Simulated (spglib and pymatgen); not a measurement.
Space group P4/mbm (No. 127); a = 9.450 Å, b = 9.450 Å, c = 3.026 Å, α = 90.00°, β = 90.00°, γ = 90.00°

| atom | site | symmetry | x | y | z |
|---|---|---|---|---|---|
| Sc | 4g | m.2m | 0.1756 | 0.3244 | 0.0000 |
| Al | 2a | 4/m.. | 0.0000 | 0.0000 | 0.0000 |
| B | 4g | m.2m | 0.3750 | 0.1250 | 0.0000 |
| Ir | 8j | m.. | 0.2155 | 0.0704 | 0.5000 |
| Ir | 2c | m.mm | 0.0000 | 0.5000 | 0.5000 |

Task: Decompose the zone-centre vibrations into irreducible representations and say which are IR or Raman active.

Result: Point group 4/mmm, 20 atoms in the primitive cell, 60 modes. Γ = 4A1g + 4A2g + 4B1g + 4B2g + 4Eg + 2A1u + 5A2u + 4B1u + B2u + 12Eu. Acoustic: A2u + Eu. IR active: 4A2u + 11Eu. Raman active: 4A1g + 4B1g + 4B2g + 4Eg. Silent: 4A2g + 2A1u + 4B1u + B2u. (Labels as in phonopy's character tables, standard setting.)

Structure: Materials Project mp-1209025, relaxed with DFT. Analysis: spglib and pymatgen, 0.01 Å.
